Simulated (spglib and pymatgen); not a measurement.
Input:

```
CELL_PARAMETERS angstrom
      5.09176     0.00000     0.00000
      0.00000     1.53344     7.93180
      0.00000    -1.53344     7.93180
ATOMIC_POSITIONS crystal
  Li 0.00000 0.00020 0.00020
  Li 0.00000 0.33170 0.33170
  Li 0.00000 0.66700 0.66700
  Li 0.50000 0.44351 0.44351
  Mg 0.50000 0.10986 0.10986
  Mg 0.50000 0.78106 0.78106
```

**Question.** What is the symmetry of this crystal? Give space group, standard cell and sites.

**Answer.** Orthorhombic, point group mm2, Pearson symbol oS12; the primitive cell holds 6 atoms. Sites, in one of the equivalent choices of origin:

Space group Amm2 (No. 38); a = 5.0918 Å, b = 3.0669 Å, c = 15.8636 Å, α = β = γ = 90.00°

```csv
atom,site,symmetry,x,y,z
Li,2a,mm2,0.0000,0.0000,0.9998
Li,2a,mm2,0.0000,0.0000,0.6683
Li,2a,mm2,0.0000,0.0000,0.3330
Li,2b,mm2,0.5000,0.5000,0.0565
Mg,2b,mm2,0.5000,0.5000,0.3901
Mg,2b,mm2,0.5000,0.5000,0.7189
```

The structure is the DFT-relaxed one (GGA, GGA+U or r2SCAN) of Materials Project entry mp-1094562. (spglib and pymatgen; tolerance 0.01 Å.)
